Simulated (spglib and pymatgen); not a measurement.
# HoNiSb₂ in P4/nmm

Space group P4/nmm, origin choice 1 (No. 129); a = b = 4.345 Å, c = 9.291 Å, α = β = γ = 90.00°

| atom | site | symmetry | x | y | z |
|---|---|---|---|---|---|
| Ho | 2c | 4mm | 0.5000 | 0.0000 | 0.2608 |
| Ni | 2b | -4m2 | 0.5000 | 0.5000 | 0.5000 |
| Sb | 2a | -4m2 | 0.0000 | 0.0000 | 0.0000 |
| Sb | 2c | 4mm | 0.0000 | 0.5000 | 0.3605 |

The cell is strained by +3 % along [010]; perpendicular directions and fractional coordinates are kept.

Question: What space group results, and how do the sites split?

Answer: Orthorhombic, point group mmm (order 8, from 16), Pearson symbol oP8. Sites in one of the equivalent settings:

Space group Pmmn, origin choice 1 (No. 59); a = 4.345 Å, b = 4.476 Å, c = 9.291 Å, α = β = γ = 90.00°

```
atom  site  symmetry       x       y       z
----  ----  --------  ------  ------  ------
Ho      2b       mm2  0.5000  0.0000  0.2608
Ni      2a       mm2  0.5000  0.5000  0.5000
Sb      2a       mm2  0.0000  0.0000  0.0000
Sb      2b       mm2  0.0000  0.5000  0.3605
```

The structure is the DFT-relaxed one (GGA, GGA+U or r2SCAN) of Materials Project entry mp-1092222. (spglib and pymatgen; tolerance 0.01 Å.)
